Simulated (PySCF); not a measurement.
Computed shifts of a molecule FH₅O₂Si₂, PBE/pcSseg-1 run with PySCF, GIAO, gas phase, atoms alike by connectivity averaged where their shifts nearly agree, in ppm (number of nuclei): ²⁹Si: -38.2 (1), -58.6 (1). ¹⁹F: -157.9 (1). ¹H: 5.48 (3), 4.72 (1), 2.56 (1). References: ¹⁷O against H2O (σ = 334.3 ppm); ²⁹Si against TMS (σ = 335.4 ppm); ¹⁹F against CFCl3 (σ = 133.6 ppm); ¹H against TMS (σ = 31.49 ppm), references at their B3LYP-D3(BJ)/def2-TZVP geometries, non-relativistic. Geometry optimised at B3LYP-D3(BJ)/def2-SVP. One conformer was computed; it need not be the lowest.

### Question
Pick the molecule that these values belong to.
A) O[SiH](O)[SiH2]F
B) O[Si@@H](F)O[SiH3]
C) O[SiH2]O[SiH2]F
D) O[SiH2][Si@@H](O)F

### Answer
B, O[Si@@H](F)O[SiH3]
